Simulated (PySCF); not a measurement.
Gas-phase reaction: (CH3)3Si ⇌ (CH3)2Si + CH3

Method: PySCF energies plus ideal-gas RRHO corrections (1 bar). † marks an energy on the PBE0/def2-TZVP geometry and frequencies; other levels use their own. MP2 freezes the core. 6-31G* has spherical d functions here. Open shells (unrestricted): (CH3)3Si (multiplicity 2), CH3 (multiplicity 2); the rest are closed-shell singlets. No R ln 2 is added for the mirror-image form of (CH3)2Si. (CH3)3Si, (CH3)2Si: computed as isolated molecules; such fragments, hydroxides, amides, oligomers or adducts are transient or little studied in the gas. MP2 isn't extrapolated to the basis-set limit; its ΔH°(298 K) is 276.2 kJ in def2-SVP and 283.2 kJ in def2-TZVPP. The harmonic model lacks anharmonicity and excited electronic states, which grow with temperature; levels with a mode under 35 cm⁻¹ are left out. Internal rotation in (CH3)3Si, (CH3)2Si is treated as a harmonic vibration of one conformer, which makes the entropy rough.

ΔH° and ΔS° at 298 K: BLYP/def2-TZVP† 236 kJ, 154 J/K; HF/6-31G* 218 kJ, 166 J/K; HF/def2-TZVP† 224 kJ, 154 J/K; MP2/def2-TZVPP† 283 kJ, 154 J/K; PBE/def2-TZVP† 271 kJ, 154 J/K.

Task: With the heat capacities included, give log10 K (1 bar) at 500, 600, 1400, 1800, 2500 K from BLYP/def2-TZVP†, HF/6-31G*, HF/def2-TZVP†, MP2/def2-TZVPP†, PBE/def2-TZVP†.

Result: 
```csv
T (K),BLYP/def2-TZVP†,HF/6-31G*,HF/def2-TZVP†,MP2/def2-TZVPP†,PBE/def2-TZVP†
500,-16.6,-14.1,-15.3,-21.5,-20.3
600,-12.5,-10.2,-11.4,-16.6,-15.5
1400,-0.8,0.6,-0.4,-2.6,-2.1
1800,1.0,2.3,1.4,-0.3,0.0
2500,2.8,3.9,3.1,1.8,2.1
```
